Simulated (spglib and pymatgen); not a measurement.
```cif
data_Cs6F12Sc2
_chemical_formula_sum 'Cs6 Sc2 F12'
_space_group_name_H-M_alt 'P4/mnc'
_space_group_IT_number 128
_space_group_name_Hall '-P 4 2n'
_cell_length_a 6.69023
_cell_length_b 6.69023
_cell_length_c 9.80886
_cell_angle_alpha 90.000
_cell_angle_beta 90.000
_cell_angle_gamma 90.000
loop_
_atom_site_label
_atom_site_type_symbol
_atom_site_symmetry_multiplicity
_atom_site_Wyckoff_symbol
_atom_site_fract_x
_atom_site_fract_y
_atom_site_fract_z
_atom_site_occupancy
Cs1 Cs 4 d 0.00000 0.50000 0.25000 1
Cs2 Cs 2 b 0.00000 0.00000 0.50000 1
Sc1 Sc 2 a 0.00000 0.00000 0.00000 1
F1 F 8 h 0.13837 0.26947 0.00000 1
F2 F 4 e 0.00000 0.00000 0.20782 1
```

Q: With the formal charges Cs +1, Sc +3, F -1, give the electrostatic site potentials and the Ewald energy per formula unit.

A: Ewald energy -89.30 eV per Cs3ScF6 (-8616 kJ/mol). Potentials: Cs (4d) -8.31 V, Cs (2b) -9.22 V, Sc (2a) -29.22 V, F (8h) 10.85 V, F (4e) 10.86 V (zero of potential: the cell average). This is the point-charge term alone, without repulsion, polarisation or covalency.

Coordinates from mp-1214751 of the Materials Project (computed, not measured). Worked out with spglib and pymatgen to 0.01 Å.
